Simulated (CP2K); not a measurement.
Band structure of Y₃PbC (P1, 5 atoms in the cell).

```
CELL_PARAMETERS angstrom
      4.90953     0.00000     0.00000
      0.00000     4.90953     0.00000
      0.00000     0.00000     4.90953
ATOMIC_POSITIONS crystal
  Y  0.49176 0.99014 0.50604
  Y  0.00064 0.49111 0.49220
  Y  0.50559 0.50635 0.99888
  Pb 0.99568 0.00249 0.00444
  C  0.50633 0.50992 0.49844
```

Level of theory: CP2K with PBEsol, GPW, DZVP-MOLOPT-PBE-GTH basis, GTH-PBE potentials (POTENTIAL_UZH).

Settings: CUTOFF = 500 Ry; REL_CUTOFF = 40 Ry; SMEAR/METHOD = GAUSSIAN; SIGMA = 0.05 eV; KPOINTS/SCHEME = MONKHORST-PACK 4 4 4; GAMMA_CENTERED = T; XC_FUNCTIONAL = PBE:PBESOL; Y/BASIS_SET = DZVP-MOLOPT-PBE-GTH-q11; Y/POTENTIAL = GTH-PBE-q11; Pb/BASIS_SET = DZVP-MOLOPT-PBE-GTH-q4; Pb/POTENTIAL = GTH-PBE-q4; C/BASIS_SET = DZVP-MOLOPT-PBE-GTH-q4; C/POTENTIAL = GTH-PBE-q4; METHOD = GPW.

The starting cell comes from a database of computed structures (which also holds hypothetical and non-ambient phases and stackings), without a prior relaxation at this level. Its atoms were displaced at random from the sites of space group no. 221. Spin-orbit coupling is off. Values carry the incompleteness of an atom-centred basis. The potentials were made for another functional than the one used.

Levels in eV from the Fermi level, bands 17 to 22:
```csv
point,17,18,19,20,21,22
Γ,-1.24,-1.18,-1.17,-0.71,-0.70,-0.66
X,-1.70,-1.68,-1.46,-1.46,-0.26,0.10
M,-2.26,-2.25,-2.03,-1.98,1.08,1.09
R,-3.93,-1.83,-1.83,-1.82,0.76,0.79
```

Bands cross the Fermi level along this path, so the cell is metallic at this level.

Higher empty bands are left out: an atom-centred basis made for the valence describes them poorly.
